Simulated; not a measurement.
Worked example: self-consistent single point of LuSI (P-6m2, 3 atoms in the cell) in the unnamed code.

Level of theory: HSE06, default PAW files made with PBE (plane waves; the unnamed code).

```yaml
crystal:
  lattice:
    - [4.52710, 0.00000, 0.00000]
    - [-2.26355, 3.92058, 0.00000]
    - [0.00000, 0.00000, 5.19648]
  atoms:
    - { symbol: Lu, position: [0.00000, 0.00000, 0.00000] }
    - { symbol: S, position: [0.33333, 0.66667, 0.00000] }
    - { symbol: I, position: [0.66667, 0.33333, 0.50000] }
```

Reference input (self-consistent single point, DFT, HSE06, plane waves, default PAW files made with PBE): basis.ecutwfc = 30.9 Ry; kpoints.mp_grid.grid = 5 5 4; hamiltonian.xc = hse06; hamiltonian.pseudopotentials = {kind: paw} (the program's default PAW files); scf.occupations.method = fixed. This run's input differs from it in these lines:

Input for the unnamed code:
```diff
@@ -13,3 +13,3 @@
   mp_grid:
-    grid: [5, 5, 4]
+    grid: [6, 6, 5]
 hamiltonian:
```

Output (repeated stretches shortened):

```
   [... inner SCF lines left out ...]
SCF 1 stopped early in 4 iterations: F = -23151.374336 eV  dr2 = 6.43e-5
Functional: x = pbe(κ = 0.804, μ = 0.2195149727645171) + 0.25 (exact − pbe) at short range (hse, ω = 0.20786987370883472 Å⁻¹), c = pbe(β = 0.06672455060314922); HSE06 as pw.x's `hse` composes it (authors' and Libxc's form: `xc: wpbeh`)
Exchange kernel: α = 0.2500, screened, ω = 0.2079 Å⁻¹, Wigner–Seitz truncation, v(0) = 1046.8976 eV·Å³, q-mesh 6×6×5, nearest image of the exchange supercell L = 25.98 Å, pair-density grid 20×20×24, without the augmentation charges, whose exchange [...]
   [... lines left out ...]
hybrid outer 2: dexx = +1.928e-6 eV, tail = 8.23e-8 eV, Δε = 5.57e-3 eV (about 1.98e-4 eV left of the loop's levels)
Exchange kernel: α = 0.2500, screened, ω = 0.2079 Å⁻¹, Wigner–Seitz truncation, v(0) = 1046.8976 eV·Å³, q-mesh 6×6×5, nearest image of the exchange supercell L = 25.98 Å, pair-density grid 20×20×24, without the augmentation charges, whose exchange [...]
SCF 4 converged in 2 iterations: F = -23156.748501 eV  dr2 = 2.74e-10
hybrid outer 3: dexx = +8.419e-10 eV, tail = 8.90e-10 eV, Δε = 7.76e-5 eV (about 1.62e-5 eV left of the loop's levels), ΔF = 7.40e-17 eV/Å (tail 5.96e-17)
the search or the solves at the SCF's close seem to have found levels that the self-consistency loop had missed (the run counts 1) …
hybrid SCF converged: 3 outer / 15 inner (+4 warm-up), last move |dexx| = 8.42e-10 eV, tail = 8.90e-10 eV
Stability not checked (fock_operator)
Free energy (F): -23156.748501 eV
Frozen-core exchange: fock
Internal energy: -23156.748501 eV  (E = F + TS)
E sigma→0 (E₀):  -23156.748501 eV
Fermi energy:    7.709820 eV
--- Forces (eV/Å), atoms counted from 1 ---
  atom   1  Lu    -0.00000000    -0.00000000    -0.00000000
   [... zero for the other atoms too ...]
--- Stress (GPa, compression-positive) ---
       -3.329771       0.000000      -0.000000
        0.000000      -3.329771       0.000000
       -0.000000       0.000000      -1.156288
  P = ⅓ Tr σ = -2.6053 GPa (-26.053 kbar)
  The stress holds the Pulay correction. Without it, at fixed plane waves, as pw.x and ABINIT print it: P = -2.6427 GPa
```

The run converged, with 19 iterations in all over 4 SCF loops. Against the reference run the free energy is nearly the same (within 1 meV/atom), the pressure stays at -2.61 GPa and the gap on the mesh goes from 2.135 to 2.039 eV.

The starting cell comes from a database of computed structures (which also holds hypothetical and non-ambient phases and stackings), without a prior relaxation at this level. Its lattice was rescaled by a random factor within 2.5 % of one. Spin-orbit coupling is off. The unnamed code's pressure includes its estimate of the finite-basis (Pulay) stress.

Cost on one core of a shared machine: roughly 5 min.
